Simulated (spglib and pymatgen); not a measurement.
## Tb₅Si₃C structure problem

The cell below is in an arbitrary setting: basis, origin, orientation and order of atoms are not standard.

```
CELL_PARAMETERS angstrom
     -1.51685    -2.63349   -10.23891
      5.59867     0.04171     3.25822
     -1.61410    -3.07356    15.69193
ATOMIC_POSITIONS crystal
  C  0.50835 0.90793 0.08525
  C  0.50835 0.40793 0.08525
  Si 0.09821 0.15793 0.67511
  Si 0.68807 0.24779 0.67511
  Si 0.09821 0.74779 0.08525
  Si 0.91849 0.65793 0.49539
  Si 0.32863 0.56807 0.49539
  Si 0.91849 0.06807 0.08525
  Tb 0.73187 0.15793 0.30877
  Tb 0.73187 0.38145 0.08525
  Tb 0.28483 0.65793 0.86173
  Tb 0.50835 0.57459 0.41858
  Tb 0.50835 0.07459 0.41858
  Tb 0.50835 0.24126 0.75191
  Tb 0.50835 0.74126 0.75191
  Tb 0.28483 0.43441 0.08525
  Tb 0.06131 0.93441 0.86173
  Tb 0.95539 0.88145 0.30877
```

### Question
What is the symmetry of this crystal? Give space group, standard cell and sites.

### Answer
Hexagonal, point group 6/mmm, Pearson symbol hP18; the primitive cell holds 18 atoms. Sites, in one of the equivalent choices of origin:

Space group P6₃/mcm (No. 193); a = 8.492 Å, b = 8.492 Å, c = 6.478 Å, α = 90.00°, β = 90.00°, γ = 120.00°

```csv
atom,site,symmetry,x,y,z
Tb,4d,3.2,0.3333,0.6667,0.0000
Tb,6g,m2m,0.2235,0.2235,0.2500
Si,6g,m2m,0.5899,0.5899,0.2500
C,2b,-3.m,0.0000,0.0000,0.0000
```

Coordinates from mp-1105676 of the Materials Project (computed, not measured). Worked out with spglib and pymatgen to 0.01 Å.
